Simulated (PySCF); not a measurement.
Gas-phase reaction: 2 C2H5F + 3 CF2 ⇌ 4 CHF2 + C3H6 (propylene)

Method: PySCF energies plus ideal-gas RRHO corrections (1 bar). † marks an energy on the PBE0/def2-TZVP geometry and frequencies; other levels use their own. MP2 and CCSD(T) freeze the core. Open shells (unrestricted): CHF2 (multiplicity 2); the rest are closed-shell singlets. CHF2: computed as isolated molecules; such fragments, hydroxides, amides, oligomers or adducts are transient or little studied in the gas. MP2 isn't extrapolated to the basis-set limit. CCSD(T) isn't extrapolated to the basis-set limit.

CCSD(T)/def2-TZVPP† gives ΔH°(298 K) = 176 kJ.

Task: What do PBE0/def2-SVP†, PBE0/def2-TZVP, MP2/def2-TZVPP† give?

Result: PBE0/def2-SVP†: 75 kJ; PBE0/def2-TZVP: 91 kJ; MP2/def2-TZVPP†: 148 kJ. For scale, ΔH°(298 K) is 176 kJ at this level, 197 kJ at ωB97M-V/def2-TZVP†, and runs from 7 to 197 kJ over the 20 levels computed.
